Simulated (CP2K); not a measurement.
CP2K 2026.2, DFT, PBE, Gaussian and plane waves, DZVP-MOLOPT bases, GTH-PBE potentials: Cs2ZrI6, atoms displaced (from the phase in space group 225, mp-1206511) (ZrI6Cs2), 9 atoms. Basis and mesh were picked for this test and aren't claimed converged.

```
Property                                                                                               Value
--------------------------------  --------------------------------------------------------------------------
cell                                                                         8.33, 8.33, 8.33 Å; 60, 60, 60°
distance to the nearest atom                                                                  2.78 to 4.10 Å
task                                                                                                     scf
basis                             Zr=DZVP-MOLOPT-SR-GTH-q12 I=DZVP-MOLOPT-SR-GTH-q7 Cs=DZVP-MOLOPT-SR-GTH-q9
GLOBAL/RUN_TYPE                                                                                 ENERGY_FORCE
GLOBAL/PRINT_LEVEL                                                                                       LOW
QS/METHOD                                                                                                GPW
QS/EPS_DEFAULT                                                                                         1e-12
MGRID/CUTOFF                                                                                          400 Ry
MGRID/REL_CUTOFF                                                                                       50 Ry
SCF/SCF_GUESS                                                                                         ATOMIC
SCF/EPS_SCF                                                                                            1e-06
SCF/MAX_SCF                                                                                              150
SCF/DIAGONALIZATION/ALGORITHM                                                                       STANDARD
SCF/ADDED_MOS                                                                                              8
SCF/SMEAR/METHOD                                                                                 FERMI_DIRAC
SCF/SMEAR/ELECTRONIC_TEMPERATURE                                                                     [K] 300
KPOINTS/SCHEME                                                                          MONKHORST-PACK 4 4 4
KPOINTS/GAMMA_CENTERED                                                                                     T
GLOBAL/PREFERRED_DIAG_LIBRARY                                                                 ELPA (default)
MGRID/NGRIDS                                                                                     4 (default)
basis functions                                                                                          132
```

Settings of this run: SCF/MIXING/METHOD = KERKER_MIXING, SCF/MIXING/ALPHA = 0.4, SCF/MIXING/NBUFFER = 8, SCF/MIXING/BETA = 0.5, SCF/MIXING/NMIXING = 2; 2 ranks.

```
step        method  convergence  change of energy (Ha)
----  ------------  -----------  ---------------------
1      NoMix/Diag.   1.85423103              -1.57E+02
2     Kerker/Diag.   0.12454892               2.43E-02
3     Kerker/Diag.   0.02269866               3.10E-01
4     Kerker/Diag.   0.01180590              -1.15E-01
5     Kerker/Diag.   0.00495025               2.69E-02
6     Kerker/Diag.   0.00327190              -1.34E-02
7     Kerker/Diag.   0.00214075               4.34E-03
8     Kerker/Diag.   0.00142510              -7.89E-04
9     Kerker/Diag.   0.00094915               1.21E-03
10    Kerker/Diag.   0.00063738               3.71E-04
11    Kerker/Diag.   0.00042939               4.71E-04
12    Kerker/Diag.   0.00029083               2.60E-04
13    Kerker/Diag.   0.00019767               2.00E-04
14    Kerker/Diag.   0.00013487               1.26E-04
15    Kerker/Diag.   0.00009230               8.69E-05
16    Kerker/Diag.   0.00006336               5.72E-05
17    Kerker/Diag.   0.00004360               3.90E-05
18    Kerker/Diag.   0.00003008               2.64E-05
19    Kerker/Diag.   0.00002080               1.82E-05
20    Kerker/Diag.   0.00001441               1.27E-05
21    Kerker/Diag.   0.00001000               8.90E-06
22    Kerker/Diag.   0.00000695               6.32E-06
23    Kerker/Diag.   0.00000484               4.52E-06
24    Kerker/Diag.   0.00000337               3.25E-06
25    Kerker/Diag.   0.00000236               2.35E-06
26    Kerker/Diag.   0.00000165               1.71E-06
27    Kerker/Diag.   0.00000115               1.24E-06
28    Kerker/Diag.   0.00000081               9.07E-07
```

It converged after 28 SCF steps.

**Question.** Which change of one setting makes this cycle converge in far fewer steps?

**Answer.** One answer among several that fit: SCF/MIXING/METHOD = BROYDEN_MIXING (12 SCF steps) or SCF/MIXING/METHOD = PULAY_MIXING (12 SCF steps), all else kept. The first change moves the result by: energy under 0.001 meV/atom, forces (largest component) 0.0066 meV/Å. Counts are of single runs.
